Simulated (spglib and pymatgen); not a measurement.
An unreduced description of a crystal follows.

```xyz
28
Lattice="11.9854 -6.9467 10.2438 -11.9854 -6.9467 0.0000 11.9854 0.0000 0.0000" Properties=species:S:1:pos:R:3 pbc="T T T"
Ba     8.1876    -4.7496     2.7584
Ba     4.6203    -1.2762     0.7133
Ba    10.6130    -8.2229     7.8803
Ba    14.1803    -4.7496     5.8352
Cs     1.2708    -4.7496     0.2956
Cs     7.2635   -11.6963     8.2979
Cs    -0.4484    -8.2229     3.1760
Cs     5.5443    -8.2229     5.4175
P     14.5040    -8.2229     8.0491
P      8.5113    -1.2762     0.5445
P      4.2965    -4.7496     2.9272
P     10.2892    -4.7496     5.6664
S     11.5465    -4.7496     4.0392
S     -0.6380   -11.6963     7.4348
S      3.7045    -9.8958     8.1601
S     13.2468    -8.2229     9.6762
S      9.1034    -6.4224     5.5553
S     -4.5323    -8.2229     2.3128
S      5.3547    -4.7496     1.1588
S      5.5538    -4.7496     4.5543
S      7.2540    -8.2229     9.1611
S     15.6899    -6.5501     8.1601
S      1.4604    -8.2229     6.2807
S     -2.2883    -2.9490     0.4334
S     -2.2883    -6.5501     0.4334
S      3.1107    -3.0767     3.0382
S     -2.8820   -10.0235     5.5553
S      3.1107    -6.4224     3.0382
```

Task: Find the space group, the conventional cell and the occupied Wyckoff positions.

Result: Orthorhombic, point group mmm, Pearson symbol oP28; the primitive cell holds 28 atoms. Sites, in one of the equivalent choices of origin:

Space group Pnma (No. 62); a = 11.985 Å, b = 6.947 Å, c = 10.244 Å, α = β = γ = 90.00°

```
atom  site  symmetry       x       y       z
----  ----  --------  ------  ------  ------
Cs      4c       .m.  0.0717  0.7500  0.1406
Ba      4c       .m.  0.3512  0.2500  0.0998
P       4c       .m.  0.1758  0.2500  0.3837
S       8d         1  0.2748  0.0092  0.3729
S       4c       .m.  0.0709  0.2500  0.2249
S       4c       .m.  0.0875  0.2500  0.5563
```

Structure: Materials Project mp-1192526, relaxed with DFT. By spglib and pymatgen, symprec 0.01 Å.
